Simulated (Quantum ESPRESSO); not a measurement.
# 2H-WS2 on 2H-MoSe2, AA' stacking: a series in the field along the normal, part 3 of 4

Wanted: a table for 2H-WS2 on 2H-MoSe2, AA' stacking against the field along the normal, and what can be fitted to it.

Quantum ESPRESSO 7.5; plane-wave DFT, PBE, GBRV ultrasoft pseudopotentials.

So far. Step 2 (Relaxing cell and ions of the reference):  The last row is no step: it is a fresh SCF in the final cell with a new plane-wave basis, +1 meV from the row before.

## Step 5: Bands along a path, 0 V/Å

Bands along a path place the edges.

m0.bands.in reads:

```
&control
  prefix = 'm0.bands'
  outdir = './out'
  pseudo_dir = './pseudo'
  calculation = 'bands'
  tefield = .true.
  dipfield = .true.
/
&system
  ibrav = 0
  nat = 6
  ntyp = 4
  ecutwfc = 40
  ecutrho = 200
  occupations = 'smearing'
  smearing = 'fd'
  degauss = 0.002
  edir = 3
  emaxpos = 0.97
  eopreg = 0.04
  eamp = 0.0
  nbnd = 32
/
&electrons
  conv_thr = 1e-07
  mixing_beta = 0.4
  electron_maxstep = 120
  mixing_mode = 'local-TF'
/
ATOMIC_SPECIES
  Se  78.9710  se_pbe_v1.uspp.F.UPF
  Mo  95.9500  mo_pbe_v1.uspp.F.UPF
  S   32.0600  s_pbe_v1.4.uspp.F.UPF
  W   183.8400  w_pbe_v1.2.uspp.F.UPF
CELL_PARAMETERS angstrom
  3.21569153300000 0.00000000000000 0.00000000000000
  -1.60784576700000 2.78487055800000 0.00000000000000
  0.00000000000000 0.00000000000000 27.20668390600000
ATOMIC_POSITIONS crystal
  Se  0.333333333300 0.666666666700 0.322398662700
  Mo  0.000000000000 0.000000000000 0.384819329400
  Se  0.333333333300 0.666666666700 0.447220390900
  S   0.000000000000 0.000000000000 0.558977749900
  W   0.333333333300 0.666666666700 0.616197366000
  S   0.000000000000 0.000000000000 0.673443292700
K_POINTS crystal_b
4
  0.0000000000 0.0000000000 0.0000000000 10
  0.5000000000 0.0000000000 0.0000000000 10
  0.3333333333 0.3333333333 0.0000000000 10
  0.0000000000 0.0000000000 0.0000000000 1
```

Command:

```sh
> cp -r out/m0.scf.save out/m0.bands.save
> cp out/m0.scf.xml out/m0.bands.xml
> OMP_NUM_THREADS=1 mpirun -n 4 pw.x -nk 4 -in m0.bands.in > m0.bands.out
```

Log:

```text
[banner, memory and clock lines left out]
Program PWSCF v.7.5 starts

          URL

     Presently no symmetry can be used with electric field

     Atomic positions and unit cell read from directory:
     ./out/m0.bands.save/

     G-vector sticks info

     bravais-lattice index     =            0
     lattice parameter (alat)  =       6.0768  a.u.
     unit-cell volume          =    1644.1885 (a.u.)^3
     number of atoms/cell      =            6
     number of atomic types    =            4
     number of electrons       =        52.00
     number of Kohn-Sham states=           32
     kinetic-energy cutoff     =      40.0000  Ry
     charge density cutoff     =     200.0000  Ry
     Exchange-correlation= SLA  PW   PBE  PBE
                           (   1   4   3   4   0   0   0)

     celldm(1)=   6.076776  celldm(2)=   0.000000  celldm(3)=   0.000000
     celldm(4)=   0.000000  celldm(5)=   0.000000  celldm(6)=   0.000000

     crystal axes: (cart. coord. in units of alat)
               a(1) = (   1.000000   0.000000   0.000000 )
               a(2) = (  -0.500000   0.866025   0.000000 )
               a(3) = (   0.000000   0.000000   8.460601 )

     reciprocal axes: (cart. coord. in units 2 pi/alat)
               b(1) = (  1.000000  0.577350 -0.000000 )
               b(2) = (  0.000000  1.154701  0.000000 )
               b(3) = (  0.000000 -0.000000  0.118195 )

     PseudoPot. # 1 for Se read from file:
     ./pseudo/se_pbe_v1.uspp.F.UPF
     Pseudo is Ultrasoft + core correction, Zval =  6.0
     Generated by new atomic code, or converted to UPF format
     Using radial grid of  877 points,  6 beta functions with:
                l(1) =   0
                l(2) =   0
                l(3) =   1
                l(4) =   1
                l(5) =   2
                l(6) =   2
     Q(r) pseudized with  8 coefficients,  rinner =    1.300   1.300   1.300
                                                       1.300   1.300

     PseudoPot. # 2 for Mo read from file:
     ./pseudo/mo_pbe_v1.uspp.F.UPF
     Pseudo is Ultrasoft + core correction, Zval = 14.0
     Generated by new atomic code, or converted to UPF format
     Using radial grid of  889 points,  6 beta functions with:
                l(1) =   0
                l(2) =   0
                l(3) =   1
                l(4) =   1
                l(5) =   2
                l(6) =   2
     Q(r) pseudized with  6 coefficients,  rinner =    1.000   1.000   1.000
                                                       1.000   1.000

     PseudoPot. # 3 for S  read from file:
     ./pseudo/s_pbe_v1.4.uspp.F.UPF
     Pseudo is Ultrasoft + core correction, Zval =  6.0
     Generated by new atomic code, or converted to UPF format
     Using radial grid of  907 points,  6 beta functions with:
                l(1) =   0
                l(2) =   0
                l(3) =   1
                l(4) =   1
                l(5) =   2
                l(6) =   2
     Q(r) pseudized with  8 coefficients,  rinner =    1.300   1.300   1.300
                                                       1.300   1.300

     PseudoPot. # 4 for W  read from file:
     ./pseudo/w_pbe_v1.2.uspp.F.UPF
     Pseudo is Ultrasoft + core correction, Zval = 14.0
     Generated by new atomic code, or converted to UPF format
     Using radial grid of  923 points,  8 beta functions with:
                l(1) =   0
                l(2) =   0
                l(3) =   0
                l(4) =   1
                l(5) =   1
                l(6) =   2
                l(7) =   2
                l(8) =   3
     Q(r) pseudized with  6 coefficients,  rinner =    1.350   1.350   1.350
                                                       1.350   1.350   1.350
                                                       1.350

     atomic species   valence    mass     pseudopotential
     Se                6.00    78.97100     Se( 1.00)
     Mo               14.00    95.95000     Mo( 1.00)
     S                 6.00    32.06000     S ( 1.00)
     W                14.00   183.84000     W ( 1.00)

     No symmetry found

   Cartesian axes

     site n.     atom                  positions (alat units)
         1        Se     tau(   1) = (  -0.0000000   0.5773503   2.7276865  )
         2        Mo     tau(   2) = (   0.0000000   0.0000000   3.2558029  )
         3        Se     tau(   3) = (  -0.0000000   0.5773503   3.7837534  )
         4        S      tau(   4) = (   0.0000000   0.0000000   4.7292879  )
         5        W      tau(   5) = (  -0.0000000   0.5773503   5.2134002  )
         6        S      tau(   6) = (   0.0000000   0.0000000   5.6977352  )

     number of k points=    31  Fermi-Dirac smearing, width (Ry)=  0.0020
                       cart. coord. in units 2pi/alat
        k(    1) = (   0.0000000   0.0000000   0.0000000), wk =   0.0645161
        k(    2) = (   0.0500000   0.0288675   0.0000000), wk =   0.0645161
        k(    3) = (   0.1000000   0.0577350   0.0000000), wk =   0.0645161
        k(    4) = (   0.1500000   0.0866025   0.0000000), wk =   0.0645161
        k(    5) = (   0.2000000   0.1154701   0.0000000), wk =   0.0645161
        k(    6) = (   0.2500000   0.1443376   0.0000000), wk =   0.0645161
        k(    7) = (   0.3000000   0.1732051   0.0000000), wk =   0.0645161
        k(    8) = (   0.3500000   0.2020726   0.0000000), wk =   0.0645161
        k(    9) = (   0.4000000   0.2309401   0.0000000), wk =   0.0645161
        k(   10) = (   0.4500000   0.2598076   0.0000000), wk =   0.0645161
        k(   11) = (   0.5000000   0.2886751   0.0000000), wk =   0.0645161
        k(   12) = (   0.4833333   0.3175426   0.0000000), wk =   0.0645161
        k(   13) = (   0.4666667   0.3464102   0.0000000), wk =   0.0645161
        k(   14) = (   0.4500000   0.3752777   0.0000000), wk =   0.0645161
        k(   15) = (   0.4333333   0.4041452   0.0000000), wk =   0.0645161
        k(   16) = (   0.4166667   0.4330127   0.0000000), wk =   0.0645161
        k(   17) = (   0.4000000   0.4618802   0.0000000), wk =   0.0645161
        k(   18) = (   0.3833333   0.4907477   0.0000000), wk =   0.0645161
        k(   19) = (   0.3666667   0.5196152   0.0000000), wk =   0.0645161
        k(   20) = (   0.3500000   0.5484828   0.0000000), wk =   0.0645161
        k(   21) = (   0.3333333   0.5773503   0.0000000), wk =   0.0645161
        k(   22) = (   0.3000000   0.5196152   0.0000000), wk =   0.0645161
        k(   23) = (   0.2666667   0.4618802   0.0000000), wk =   0.0645161
        k(   24) = (   0.2333333   0.4041452   0.0000000), wk =   0.0645161
        k(   25) = (   0.2000000   0.3464102   0.0000000), wk =   0.0645161
[...]
k = 0.4500 0.2598 0.0000 (  7042 PWs)   bands (ev):

   -72.2644 -58.4545 -36.6630 -36.4408 -36.4379 -32.7399 -32.6209 -32.4928
   -10.9421 -10.5776 -10.2241 -10.1149  -4.5394  -3.5777  -3.2160  -2.8413
    -2.5076  -1.6164  -1.6048  -0.3777  -0.2490   0.1476   0.3924   0.8342
     1.4285   1.8350   4.4559   4.4882   4.6656   4.9163   5.5931   6.1200

          k = 0.5000 0.2887 0.0000 (  7052 PWs)   bands (ev):

   -72.2641 -58.4537 -36.6700 -36.4426 -36.4366 -32.7478 -32.6192 -32.4946
   -10.8762 -10.5549 -10.1547 -10.0780  -4.6124  -3.6774  -3.2738  -2.9043
    -2.5340  -1.6352  -1.6279  -0.4091  -0.2607   0.1233   0.4231   0.8970
     1.4864   1.8625   4.4816   4.5134   4.7633   5.0038   5.6214   6.1376

          k = 0.4833 0.3175 0.0000 (  7048 PWs)   bands (ev):

   -72.2640 -58.4536 -36.6691 -36.4446 -36.4364 -32.7467 -32.6190 -32.4969
   -10.8701 -10.5516 -10.1487 -10.0737  -4.5956  -3.6617  -3.2846  -2.9039
    -2.5308  -1.6695  -1.5900  -0.4434  -0.2556   0.1334   0.3088   0.9606
     1.3763   1.9016   4.4834   4.5043   4.7752   5.0099   5.6514   6.1576

          k = 0.4667 0.3464 0.0000 (  7026 PWs)   bands (ev):

   -72.2639 -58.4533 -36.6660 -36.4505 -36.4359 -32.7433 -32.6184 -32.5037
   -10.8521 -10.5417 -10.1312 -10.0608  -4.5459  -3.6150  -3.3177  -2.9020
    -2.5219  -1.7011  -1.5461  -0.5279  -0.2490   0.0403   0.1705   1.0677
     1.1198   1.9595   4.4638   4.4945   4.8095   5.0316   5.7368   6.0074

          k = 0.4500 0.3753 0.0000 (  7028 PWs)   bands (ev):

   -72.2637 -58.4529 -36.6612 -36.4601 -36.4353 -32.7378 -32.6176 -32.5145
   -10.8235 -10.5262 -10.1031 -10.0403  -4.4644  -3.5393  -3.3732  -2.8979
    -2.5082  -1.7227  -1.5000  -0.6376  -0.2788  -0.2452   0.1895   0.7765
     1.1692   2.0030   4.4099   4.4756   4.8693   5.0744   5.7314   5.8588

          k = 0.4333 0.4041 0.0000 (  7034 PWs)   bands (ev):

   -72.2635 -58.4524 -36.6544 -36.4732 -36.4344 -32.7302 -32.6164 -32.5290
   -10.7863 -10.5061 -10.0664 -10.0135  -4.3533  -3.4710  -3.4138  -2.8935
    -2.4916  -1.7305  -1.4540  -0.7753  -0.6027  -0.2588   0.1976   0.3883
     1.2568   2.0378   4.3191   4.4334   4.9553   5.1369   5.4510   5.8892

          k = 0.4167 0.4330 0.0000 (  7058 PWs)   bands (ev):

   -72.2632 -58.4518 -36.6460 -36.4892 -36.4334 -32.7208 -32.6151 -32.5463
   -10.7431 -10.4831 -10.0239  -9.9821  -4.2161  -3.5504  -3.2951  -2.8934
    -2.4731  -1.7231  -1.4137  -1.0567  -0.7847  -0.2853  -0.0157   0.1875
     1.3426   2.0740   4.1850   4.3759   5.0348   5.1598   5.2816   5.7369

          k = 0.4000 0.4619 0.0000 (  7070 PWs)   bands (ev):

   -72.2630 -58.4511 -36.6360 -36.5067 -36.4324 -32.7096 -32.6138 -32.5656
   -10.6975 -10.4591  -9.9793  -9.9482  -4.0577  -3.6455  -3.1438  -2.9022
    -2.4544  -1.7036  -1.4361  -1.3602  -0.8658  -0.4414  -0.2868   0.1554
     1.4358   2.1188   4.0171   4.3073   4.9115   5.1938   5.3704   5.5877

          k = 0.3833 0.4907 0.0000 (  7070 PWs)   bands (ev):

   -72.2627 -58.4505 -36.6248 -36.5249 -36.4313 -32.6972 -32.6125 -32.5857
   -10.6536 -10.4364  -9.9381  -9.9134  -3.8870  -3.7339  -2.9868  -2.9125
    -2.4420  -1.7665  -1.6568  -1.3896  -0.9210  -0.7616  -0.3349   0.1058
     1.5394   2.1736   3.8334   4.2319   4.7471   5.2835   5.4739   5.5002

          k = 0.3667 0.5196 0.0000 (  7074 PWs)   bands (ev):

   -72.2625 -58.4500 -36.6130 -36.5426 -36.4305 -32.6840 -32.6114 -32.6052
   -10.6159 -10.4175  -9.9058  -9.8805  -3.8129  -3.7101  -2.9634  -2.7949
    -2.4600  -2.0060  -1.6555  -1.4809  -0.9967  -0.9172  -0.3671   0.0470
     1.6462   2.2327   3.6579   4.1589   4.6301   5.3366   5.4334   5.6186

          k = 0.3500 0.5485 0.0000 (  7094 PWs)   bands (ev):

   -72.2623 -58.4497 -36.6019 -36.5579 -36.4300 -32.6715 -32.6220 -32.6107
   -10.5895 -10.4046  -9.8851  -9.8556  -3.8596  -3.5705  -2.9881  -2.6599
    -2.5357  -2.0967  -1.7729  -1.5338  -1.0358  -0.9560  -0.3846  -0.0058
     1.7349   2.2820   3.5238   4.1037   4.5638   5.3240   5.4709   5.7072

          k = 0.3333 0.5774 0.0000 (  7086 PWs)   bands (ev):

   -72.2623 -58.4496 -36.5959 -36.5651 -36.4298 -32.6652 -32.6300 -32.6104
   -10.5797 -10.3999  -9.8777  -9.8458  -3.8768  -3.5120  -3.0001  -2.6315
    -2.5606  -2.0828  -1.8817  -1.5297  -1.0338  -0.9726  -0.3890  -0.0289
     1.7718   2.3024   3.4714   4.0827   4.5435   5.3159   5.4940   5.7404

          k = 0.3000 0.5196 0.0000 (  7074 PWs)   bands (ev):

   -72.2625 -58.4502 -36.6090 -36.5452 -36.4307 -32.6796 -32.6117 -32.6081
   -10.6277 -10.4211  -9.9149  -9.8909  -3.8019  -3.6695  -2.9364  -2.7466
    -2.4193  -2.0734  -1.6205  -1.5334  -1.0422  -0.9380  -0.3552   0.0775
     1.6227   2.2108   3.6736   4.1551   4.6029   5.3011   5.4029   5.6093

          k = 0.2667 0.4619 0.0000 (  7064 PWs)   bands (ev):

   -72.2634 -58.4521 -36.6172 -36.5148 -36.4340 -32.6888 -32.6159 -32.5745
   -10.7853 -10.4870 -10.0714  -9.9996  -3.8387  -3.5644  -2.8908  -2.7115
    -2.3050  -1.8166  -1.6707  -1.2452  -0.9820  -0.8381  -0.1835   0.3304
     1.3287   2.0027   4.0038   4.2633   4.7085   5.0865   5.1886   5.4413

          k = 0.2333 0.4041 0.0000 (  7056 PWs)   bands (ev):

   -72.2649 -58.4556 -36.6091 -36.4842 -36.4399 -32.6802 -32.6233 -32.5408
   -11.0497 -10.5960 -10.3436 -10.1593  -3.8372  -3.1845  -2.8420  -2.4519
    -2.2638  -1.8446  -1.3230  -1.2120  -0.9836  -0.3695   0.0749   0.6333
     1.0894   1.8162   3.8924   4.3603   4.7414   4.8716   4.9174   5.3561

          k = 0.2000 0.3464 0.0000 (  6994 PWs)   bands (ev):

   -72.2669 -58.4603 -36.5840 -36.4556 -36.4475 -32.6531 -32.6336 -32.5095
   -11.3902 -10.7726 -10.6509 -10.3567  -3.6814  -2.8092  -2.6759  -2.4599
    -1.8813  -1.7558  -1.3618  -0.9688  -0.7923   0.1252   0.3306   0.8918
     1.0076   1.6997   3.6595   4.1473   4.6640   4.7474   4.7945   5.2102

          k = 0.1667 0.2887 0.0000 (  6982 PWs)   bands (ev):

   -72.2694 -58.4659 -36.5455 -36.4571 -36.4304 -32.6458 -32.6106 -32.4820
   -11.7630 -11.1088 -10.8399 -10.5648  -3.5356  -2.8785  -2.4123  -2.1096
    -1.6933  -1.4319  -1.1968  -0.7185  -0.5237   0.4588   0.6128   0.9620
     1.2166   1.5854   3.6179   4.0432   4.5106   4.6175   4.6840   5.0520

          k = 0.1333 0.2309 0.0000 (  6994 PWs)   bands (ev):

   -72.2720 -58.4719 -36.4990 -36.4672 -36.4095 -32.6587 -32.5590 -32.4591
   -12.1256 -11.4660 -10.9940 -10.7573  -3.7156  -2.6261  -2.5378  -1.6891
    -1.2677  -1.1468  -0.8257  -0.5360  -0.1621   0.5714   0.8235   1.1783
     1.4021   1.5316   3.7962   4.1523   4.4362   4.5048   4.7058   4.9084

          k = 0.1000 0.1732 0.0000 (  6992 PWs)   bands (ev):

   -72.2745 -58.4776 -36.4766 -36.4512 -36.3931 -32.6709 -32.5060 -32.4411
   -12.4431 -11.7772 -11.1342 -10.9150  -4.0287  -2.8359  -2.1279  -1.3694
    -0.7429  -0.7140  -0.6546  -0.5067   0.4599   0.6017   0.7133   1.4002
     1.5221   1.7482   4.1109   4.3647   4.4418   4.5373   4.8168   4.9766

          k = 0.0667 0.1155 0.0000 (  6982 PWs)   bands (ev):

   -72.2765 -58.4822 -36.4843 -36.4097 -36.3813 -32.6810 -32.4602 -32.4283
   -12.6887 -12.0158 -11.2488 -11.0291  -4.3035  -3.0936  -1.6413  -1.0410
    -0.9259  -0.2864  -0.2079  -0.1652   0.5118   0.5783   0.9674   1.4348
     1.5946   2.0640   4.4295   4.4727   4.6036   4.8494   4.9552   5.0004

          k = 0.0333 0.0577 0.0000 (  6969 PWs)   bands (ev):

   -72.2779 -58.4853 -36.4893 -36.3818 -36.3741 -32.6875 -32.4291 -32.4207
   -12.8437 -12.1652 -11.3238 -11.0976  -4.4846  -3.2687  -1.2672  -1.0724
    -0.7491  -0.0002   0.0185   0.1853   0.3676   0.5546   1.2582   1.3857
     1.6091   2.2684   4.5496   4.6797   4.6992   4.7364   5.2366   5.3510

          k = 0.0000 0.0000 0.0000 (  6931 PWs)   bands (ev):

   -72.2783 -58.4863 -36.4907 -36.3716 -36.3716 -32.6898 -32.4181 -32.4181
   -12.8966 -12.2160 -11.3498 -11.1205  -4.5474  -3.3302  -1.1240  -1.1240
    -0.6211   0.0922   0.0922   0.3164   0.3164   0.5557   1.3487   1.3487
     1.6068   2.3306   4.5984   4.5984   4.7820   4.7820   5.4023   5.4023

     XML data file, pseudopotentials, collected wavefunctions

                                        0.00s GPU  (     606 calls)
[key lines of the parts left out:]
Dipole field         -0.0000 Ry au,
```

It took 89 s on 4 MPI ranks of Arm Neoverse N1, shared host; peak memory 0.46 GiB.

This step gave:

```
conduction bottom, on the run's zero : 3.471 eV
```

Band numbers count within the set of bands kept for display. Electronic bands along the path, in eV, zero at the highest filled level of the SCF mesh; v1 is the highest filled band, c1 the lowest empty one:

| point | v4 | v3 | v2 | v1 | c1 | c2 | c3 | c4 |
| --- | --- | --- | --- | --- | --- | --- | --- | --- |
| Γ | -0.98 | -0.98 | -0.72 | 0.00 | 2.27 | 2.27 | 2.45 | 2.45 |
| halfway | -1.51 | -1.31 | -1.20 | -0.99 | 1.61 | 1.95 | 2.02 | 2.37 |
| M | -1.91 | -1.43 | -0.84 | -0.47 | 2.15 | 2.18 | 2.43 | 2.67 |
| halfway | -2.35 | -2.14 | -0.99 | -0.26 | 1.85 | 2.05 | 2.70 | 2.83 |
| K | -2.72 | -2.36 | -0.56 | -0.03 | 1.14 | 1.75 | 2.21 | 2.99 |
| halfway | -1.72 | -1.37 | -1.11 | -0.75 | 1.29 | 1.71 | 2.18 | 2.29 |
| Γ | -0.98 | -0.98 | -0.72 | 0.00 | 2.27 | 2.27 | 2.45 | 2.45 |

Along this path the valence top lies at Γ and the conduction bottom at K. The valence levels at Γ and K lie only 0.03 eV apart, so strain, functional or spin-orbit coupling can change their order; in real monolayers of this family spin-orbit coupling lifts K.

## Step 6: Self-consistent run, 0.05 V/Å

m1.scf.in reads:

```
&control
  prefix = 'm1.scf'
  outdir = './out'
  pseudo_dir = './pseudo'
  calculation = 'scf'
  tprnfor = .true.
  tefield = .true.
  dipfield = .true.
/
&system
  ibrav = 0
  nat = 6
  ntyp = 4
  ecutwfc = 40
  ecutrho = 200
  occupations = 'smearing'
  smearing = 'fd'
  degauss = 0.002
  edir = 3
  emaxpos = 0.97
  eopreg = 0.04
  eamp = 0.00097235
  nbnd = 32
/
&electrons
  conv_thr = 1e-09
  mixing_beta = 0.4
  electron_maxstep = 120
  mixing_mode = 'plain'
  startingpot = 'file'
/
ATOMIC_SPECIES
  Se  78.9710  se_pbe_v1.uspp.F.UPF
  Mo  95.9500  mo_pbe_v1.uspp.F.UPF
  S   32.0600  s_pbe_v1.4.uspp.F.UPF
  W   183.8400  w_pbe_v1.2.uspp.F.UPF
CELL_PARAMETERS angstrom
  3.21569153300000 0.00000000000000 0.00000000000000
  -1.60784576700000 2.78487055800000 0.00000000000000
  0.00000000000000 0.00000000000000 27.20668390600000
ATOMIC_POSITIONS crystal
  Se  0.333333333300 0.666666666700 0.322398662700
  Mo  0.000000000000 0.000000000000 0.384819329400
  Se  0.333333333300 0.666666666700 0.447220390900
  S   0.000000000000 0.000000000000 0.558977749900
  W   0.333333333300 0.666666666700 0.616197366000
  S   0.000000000000 0.000000000000 0.673443292700
K_POINTS automatic
  12 12 1 0 0 0
```

Command:

```sh
> cp -r out/m0.scf.save out/m1.scf.save
> OMP_NUM_THREADS=1 mpirun -n 4 pw.x -nk 4 -in m1.scf.in > m1.scf.out
```

Log:

```text
[banner, memory and clock lines left out]
Program PWSCF v.7.5 starts
[...]
number of electrons       =        52.00
     number of Kohn-Sham states=           32
     kinetic-energy cutoff     =      40.0000  Ry
     charge density cutoff     =     200.0000  Ry
[...]
number of k points=    74  Fermi-Dirac smearing, width (Ry)=  0.0020
[...]
Dense  grid:    78681 G-vectors     FFT dimensions: (  27,  27, 240)
[...]
The initial density is read from file :
[...]
negative rho (up, down):  7.054E-02 0.000E+00
[...]
Starting wfcs are   42 randomized atomic wfcs
[...]
negative rho (up, down):  7.059E-02 0.000E+00
[...]
estimated scf accuracy    <       0.00546738 Ry
[...]
negative rho (up, down):  7.060E-02 0.000E+00
[...]
estimated scf accuracy    <       0.08202022 Ry
[...]
negative rho (up, down):  7.059E-02 0.000E+00
[...]
estimated scf accuracy    <       0.00062242 Ry
[...]
negative rho (up, down):  7.059E-02 0.000E+00
[...]
estimated scf accuracy    <       0.00000338 Ry
[...]
negative rho (up, down):  7.058E-02 0.000E+00
[...]
estimated scf accuracy    <       0.00000668 Ry
[...]
negative rho (up, down):  7.056E-02 0.000E+00
[...]
estimated scf accuracy    <       0.00000225 Ry
[...]
negative rho (up, down):  7.055E-02 0.000E+00
[...]
estimated scf accuracy    <       0.00000033 Ry
[...]
negative rho (up, down):  7.054E-02 0.000E+00
[...]
estimated scf accuracy    <       0.00000011 Ry
[...]
negative rho (up, down):  7.054E-02 0.000E+00
[...]
estimated scf accuracy    <       0.00000002 Ry
[...]
negative rho (up, down):  7.054E-02 0.000E+00
[...]
Computed dipole along edir(3) :
        Dipole                0.0452 Ry au,          0.1149 Debye
        Dipole field          0.0003 Ry au,
        E field amplitude [Ha a.u.]:  9.7235E-04
        Potential amp.        0.0619 Ry
        Total length         49.3567 bohr
[...]
the Fermi energy is     2.8673 ev
!    total energy              =    -434.19898957 Ry
     estimated scf accuracy    <          9.9E-10 Ry
     smearing contrib. (-TS)   =      -0.00000000 Ry
     internal energy E=F+TS    =    -434.19898957 Ry
[...]
one-electron contribution =   -3113.91255883 Ry
     hartree contribution      =    1562.60362527 Ry
     xc contribution           =    -137.08385387 Ry
     ewald contribution        =    1254.19387014 Ry
     electric field correction =      -0.00007228 Ry
     convergence has been achieved in  10 iterations
     negative rho (up, down):  7.054E-02 0.000E+00
[...]
Total force =     0.007445     Total SCF correction =     0.000180
[...]
```

Elapsed: 3.5 min, on 4 MPI ranks; peak memory 0.91 GiB; 14 min of CPU time.

Numbers from this step:

```
free energy                          : -5907.5782 eV
Fermi energy                         : 2.867 eV
dipole along the normal              : 0.02392 e·Å
valence top, on the run's zero       : 2.341 eV
conduction bottom, on the run's zero : 3.498 eV
gap by band count                    : 1.157 eV
```

(Part 3 of 4 ends here.)

[Logs are printed without paths, hosts, clocks, repeated set-up lines and the standing remarks that a program may print on its own settings, such as how far it seeks lower states.]

[Hosts, paths, dates, database ids (printed as entryN), source tags and the programs' standing remarks are cut or masked in the printed files.]

[Maps of the electrostatic potential energy from the unnamed code leave out the sawtooth potential of an applied field or a dipole correction, so their vacuum need not be flat; planar profiles and work functions include it.]
